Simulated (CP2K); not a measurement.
CP2K 2026.2, DFT, PBE, Gaussian and plane waves, DZVP-MOLOPT bases, GTH-PBE potentials: SnO, atoms displaced (from the phase in space group 129, mp-2097), 4 atoms. Basis and mesh were picked for this test and aren't claimed converged.

| Property | Value |
|---|---|
| cell | 3.81, 3.81, 4.89 Å; 90, 90, 90° |
| distance to the nearest atom | 2.16 to 2.20 Å |
| task | scf |
| basis | O=DZVP-MOLOPT-SR-GTH-q6 Sn=DZVP-MOLOPT-SR-GTH-q4 |
| GLOBAL/RUN_TYPE | ENERGY_FORCE |
| GLOBAL/PRINT_LEVEL | LOW |
| QS/METHOD | GPW |
| QS/EPS_DEFAULT | 1e-12 |
| MGRID/CUTOFF | 400 Ry |
| MGRID/REL_CUTOFF | 50 Ry |
| SCF/SCF_GUESS | ATOMIC |
| SCF/EPS_SCF | 1e-06 |
| SCF/MAX_SCF | 150 |
| SCF/DIAGONALIZATION/ALGORITHM | STANDARD |
| SCF/ADDED_MOS | 6 |
| SCF/SMEAR/METHOD | FERMI_DIRAC |
| SCF/SMEAR/ELECTRONIC_TEMPERATURE | [K] 300 |
| KPOINTS/SCHEME | MONKHORST-PACK 6 6 4 |
| KPOINTS/GAMMA_CENTERED | T |
| GLOBAL/PREFERRED_DIAG_LIBRARY | ELPA (default) |
| MGRID/NGRIDS | 4 (default) |
| basis functions | 52 |

Settings of this run: SCF/MIXING/METHOD = KERKER_MIXING, SCF/MIXING/ALPHA = 0.4, SCF/MIXING/NBUFFER = 8, SCF/MIXING/NMIXING = 2, SCF/MIXING/BETA = 0.5, SCF/MIXING/NSKIP = 0; 2 ranks.

| step | method | convergence | change of energy (Ha) |
|---|---|---|---|
| 1 | NoMix/Diag. | 0.48724105 | -3.92E+01 |
| 2 | Kerker/Diag. | 0.46992850 | 3.23E+00 |
| 3 | Kerker/Diag. | 0.11463267 | -4.19E+00 |
| 4 | Kerker/Diag. | 0.03303023 | 1.07E+00 |
| 5 | Kerker/Diag. | 0.00989136 | -2.11E-01 |
| 6 | Kerker/Diag. | 0.00269238 | 1.30E-01 |
| 7 | Kerker/Diag. | 0.00185964 | 4.44E-03 |
| 8 | Kerker/Diag. | 0.00088403 | 2.42E-02 |
| 9 | Kerker/Diag. | 0.00057852 | 8.38E-03 |
| 10 | Kerker/Diag. | 0.00032086 | 6.89E-03 |
| 11 | Kerker/Diag. | 0.00019217 | 3.63E-03 |
| 12 | Kerker/Diag. | 0.00011031 | 2.35E-03 |
| 13 | Kerker/Diag. | 0.00006447 | 1.37E-03 |
| 14 | Kerker/Diag. | 0.00003709 | 8.37E-04 |
| 15 | Kerker/Diag. | 0.00002128 | 4.99E-04 |
| 16 | Kerker/Diag. | 0.00001207 | 3.00E-04 |
| 17 | Kerker/Diag. | 0.00000815 | 1.79E-04 |
| 18 | Kerker/Diag. | 0.00000557 | 1.07E-04 |
| 19 | Kerker/Diag. | 0.00000380 | 6.35E-05 |
| 20 | Kerker/Diag. | 0.00000258 | 3.76E-05 |
| 21 | Kerker/Diag. | 0.00000175 | 2.22E-05 |
| 22 | Kerker/Diag. | 0.00000118 | 1.30E-05 |
| 23 | Kerker/Diag. | 0.00000080 | 7.60E-06 |

It converged after 23 SCF steps.

Which change of one setting makes this cycle converge in far fewer steps?

This is not unique; one that fits is SCF/MIXING/METHOD = PULAY_MIXING (10 SCF steps) or SCF/MIXING/METHOD = BROYDEN_MIXING (12 SCF steps), all else kept. The first change moves the result by: energy under 0.001 meV/atom, forces (largest component) 0.0053 meV/Å. Counts are of single runs.
